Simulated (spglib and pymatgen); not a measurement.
Total pair distribution g(r) of the ideal crystal, all pairs weighted alike, broadened by a Gaussian of σ = 0.08 Å:

| r (Å) | g(r) |
|---|---|
| 2.3 | 0.00 |
| 2.4 | 0.03 |
| 2.5 | 0.22 |
| 2.6 | 0.85 |
| 2.7 | 1.63 |
| 2.8 | 2.38 |
| 2.9 | 1.90 |
| 3.0 | 0.98 |
| 3.1 | 1.20 |
| 3.2 | 1.54 |
| 3.3 | 2.21 |
| 3.4 | 2.44 |
| 3.5 | 2.51 |
| 3.6 | 2.89 |
| 3.7 | 1.67 |
| 3.8 | 0.57 |
| 3.9 | 0.39 |
| 4.0 | 0.32 |
| 4.1 | 0.08 |
| 4.2 | 0.06 |
| 4.3 | 0.21 |
| 4.4 | 0.16 |
| 4.5 | 0.05 |
| 4.6 | 0.18 |
| 4.7 | 0.60 |
| 4.8 | 1.03 |
| 4.9 | 0.89 |
| 5.0 | 0.71 |
| 5.1 | 1.28 |
| 5.2 | 1.59 |
| 5.3 | 1.44 |
| 5.4 | 1.36 |
| 5.5 | 1.46 |
| 5.6 | 1.30 |
| 5.7 | 1.00 |
| 5.8 | 1.14 |
| 5.9 | 1.53 |
| 6.0 | 1.56 |

Task: Pick the candidate that matches the pair distribution.
(A) TmGa2Ni3, P6/mmm (No. 191), a = b = 8.8833 Å, c = 3.8858 Å, α = β = 90.00°, γ = 120.00°
(B) Tm6Ni2Sn, Immm (No. 71), a = 9.2466 Å, b = 9.4705 Å, c = 10.0083 Å, α = β = γ = 90.00°
(C) Tm3Ni13B2, P6/mmm (No. 191), a = b = 4.9202 Å, c = 10.9328 Å, α = β = 90.00°, γ = 120.00°
(D) Tm5NiPb3, P6₃/mcm (No. 193), a = b = 8.9701 Å, c = 6.6046 Å, α = β = 90.00°, γ = 120.00°

Result: B, Tm6Ni2Sn, Immm (No. 71), a = 9.2466 Å, b = 9.4705 Å, c = 10.0083 Å, α = β = γ = 90.00°

Other candidates: Tm3Ni13B2, DFT-relaxed, Materials Project mp-1188278; TmGa2Ni3, DFT-relaxed, Materials Project mp-1106118; Tm5NiPb3, DFT-relaxed, Materials Project mp-640391.

Coordinates from mp-1188573 of the Materials Project (computed, not measured). Worked out with spglib and pymatgen to 0.01 Å.
